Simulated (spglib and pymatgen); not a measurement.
# NaB3H8: a form to analyse

An unreduced description of a crystal follows.

```
NaB3H8
1.0
   -4.82410     5.70712    -8.56051
   -0.83526     1.80866     4.27222
    8.59042    -4.02743    -1.81668
B H Na
6 16 2
Direct
  0.64492   0.28083   0.00512
  0.18010   0.35119   0.04030
  0.64492   0.06959   0.79388
  0.92267   0.73071   0.67725
  0.90235   0.69007   0.15693
  0.18010   0.13995   0.82906
  0.25603   0.01881   0.84784
  0.56899   0.97027   0.98634
  0.25603   0.45051   0.84784
  0.81488   0.29740   0.56946
  0.81488   0.73286   0.56946
  0.56899   0.40197   0.98634
  0.83949   0.72975   0.25947
  0.56899   0.64473   0.66080
  0.01014   0.12338   0.26472
  0.25603   0.77605   0.17338
  0.98553   0.69103   0.57471
  0.25603   0.34435   0.17338
  0.83949   0.39895   0.92867
  0.01014   0.68792   0.26472
  0.98553   0.02183   0.90551
  0.56899   0.07643   0.66080
  0.36228   0.10993   0.61686
  0.46274   0.31085   0.21732
```

Reduce this cell to its standard setting and name the space group.

Orthorhombic, point group mmm, Pearson symbol oP24; the primitive cell holds 24 atoms. Sites, in one of the equivalent choices of origin:

Space group Pmmn, origin choice 1 (No. 59); a = 4.7139 Å, b = 8.4318 Å, c = 5.9841 Å, α = 90.00°, β = 90.00°, γ = 90.00°

```json
[
 {"atom": "Na", "site": "2a", "symmetry": "mm2", "x": "0.0000", "y": "0.0000", "z": "0.0502"},
 {"atom": "B", "site": "2b", "symmetry": "mm2", "x": "0.0000", "y": "0.5000", "z": "0.4898"},
 {"atom": "B", "site": "4e", "symmetry": "m..", "x": "0.0000", "y": "0.3944", "z": "0.2324"},
 {"atom": "H", "site": "4e", "symmetry": "m..", "x": "0.0000", "y": "0.3346", "z": "0.4270"},
 {"atom": "H", "site": "4f", "symmetry": ".m.", "x": "0.2823", "y": "0.0000", "z": "0.4024"},
 {"atom": "H", "site": "8g", "symmetry": "1", "x": "0.2158", "y": "0.3372", "z": "0.1565"}
]
```

Structure: Materials Project mp-1191970, relaxed with DFT. Worked out with spglib and pymatgen to 0.01 Å.
